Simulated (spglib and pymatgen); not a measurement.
Space group Pnnm (No. 58); a = 6.7065 Å, b = 15.6535 Å, c = 4.0853 Å, α = 90.00°, β = 90.00°, γ = 90.00°

```json
[
 {"atom": "La", "site": "4g", "symmetry": "..m", "x": "0.7275", "y": "0.1558", "z": "0.0000"},
 {"atom": "La", "site": "4g", "symmetry": "..m", "x": "0.2205", "y": "0.5648", "z": "0.0000"},
 {"atom": "S", "site": "4g", "symmetry": "..m", "x": "0.2867", "y": "0.2013", "z": "0.0000"},
 {"atom": "S", "site": "2a", "symmetry": "..2/m", "x": "0.0000", "y": "0.0000", "z": "0.0000"},
 {"atom": "N", "site": "4g", "symmetry": "..m", "x": "0.1266", "y": "0.4168", "z": "0.0000"}
]
```

**Question.** Which reflections appear in the electron diffraction pattern down [011]?

**Answer.** one of each Friedel pair, out to 0.79 1/Å (kinematic intensities, thin crystal, no double diffraction; above 0.5 % of the strongest):

```tsv
hkl	g (1/Å)	d (Å)	I (%)
0 1 -1	0.253	3.953	1.3
1 1 -1	0.294	3.405	14
1 -1 1	0.294	3.405	14
200	0.298	3.353	100
2 1 -1	0.391	2.557	2.6
2 -1 1	0.391	2.557	2.6
0 2 -2	0.506	1.976	0.7
3 1 -1	0.514	1.946	6.7
3 -1 1	0.514	1.946	6.7
400	0.596	1.677	21
0 3 -3	0.759	1.318	7.7
1 3 -3	0.773	1.293	5.1
1 -3 3	0.773	1.293	5.1
5 1 -1	0.787	1.270	2.2
5 -1 1	0.787	1.270	2.2
```

Coordinates from mp-556958 of the Materials Project (computed, not measured). Worked out with spglib and pymatgen to 0.01 Å.
